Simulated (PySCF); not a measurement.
Gas-phase reaction: 3 CO + 4 CH₄ ⇌ C₄H₁₀ (n-butane) + 3 HCHO (formaldehyde)

Method: PySCF energies plus ideal-gas RRHO corrections (1 bar). The comparison is the NASA 1993 polynomial table, which mixes measured and estimated data. † marks an energy on the PBE0/def2-TZVP geometry and frequencies. All species are closed-shell singlets.

Levels: a) PBE0/def2-SVP†; b) ωB97X-V/def2-TZVP†; c) BLYP/def2-TZVP†; d) r2SCAN/def2-TZVP†; e) LDA/def2-TZVP†.

Order the levels by the distance of their ΔH°(298 K) from the table for this reaction, closest first.

c (+12 kJ), b (-35 kJ), d (-59 kJ), a (-120 kJ), e (-224 kJ)

The table gives 178 kJ. The order holds for this reaction alone, and for the 1993 entries, some of which have been revised since.
